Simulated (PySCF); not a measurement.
Gas-phase reaction: 2 H₃SiN(CH₃)₂ + 2 HNC ⇌ Si₂N + 3 NH₂ + 2 C₃H₇ (i-propyl)

Energies from PySCF (xtb for GFN2), thermal terms from the rigid-rotor harmonic-oscillator model, ideal gas at 1 bar. † marks an energy on the PBE0/def2-TZVP geometry and frequencies; other levels use their own. Open shells (unrestricted): Si₂N (multiplicity 2), NH₂ (multiplicity 2), C₃H₇ (i-propyl) (multiplicity 2); the rest are closed-shell singlets. GFN2 has no spin-polarisation term. Spin-orbit splitting is ignored; it lowers the true energy and changes the entropy of Si₂N.

GFN2-xTB gives ΔH°(298 K) = 1311 kJ.

Question: What do r2SCAN/def2-TZVP†, BLYP/def2-TZVP†, ωB97M-V/def2-TZVP† give?

Answer: r2SCAN/def2-TZVP†: 678 kJ; BLYP/def2-TZVP†: 691 kJ; ωB97M-V/def2-TZVP†: 811 kJ. For scale, ΔH°(298 K) is 1311 kJ at this level, 811 kJ at ωB97M-V/def2-TZVP†, and runs from 678 to 1311 kJ over the 14 levels computed († marks an energy on the PBE0/def2-TZVP geometry).
